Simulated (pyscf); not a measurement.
Optimised with ωB97X-D3(BJ)/def2-SVP in PySCF. Correlated levels are frozen-core, on RHF or UHF. ΔMP2 is the change of the MP2 total energy from the triple- to the quadruple-zeta basis.

**Question.** Estimate by transition-state theory (the high-pressure limit) the rate constant of `[CH2]=[C]=[CH][OH2+]` → `[CH2]=[CH][CH]=[OH+]` (singlet surface; H–O broken, C–H formed) at 600 K, with CCSD(T)/def2-TZVPP + ΔMP2(QZVPP) energies (ideal gas, 1 atm, RRHO with modes under 100 cm⁻¹ raised to 100, one conformer, R ln 2 for chiral ones without a mode under 150 cm⁻¹; no tunnelling).

**Answer.** The electronic barrier is 40.7 kcal/mol and the thermal terms add -2.4, so ΔG‡ = 38.3 kcal/mol. With k_BT/h = 1.25e+13 s⁻¹ and RT = 1.192 kcal/mol, k = 1.4e-01 s⁻¹, a half-life of 4.9e+00 s through this channel alone. Wigner's tunnelling factor for 1834i cm⁻¹ would be 1.81, likely too low at so high a frequency. A shift of 1 kcal/mol in the barrier changes k by a factor 2.3. One saddle was located; it need not be the lowest between these sides. The CCSD(T) − MP2 part came from the unnamed code, without density fitting, on the same reference.
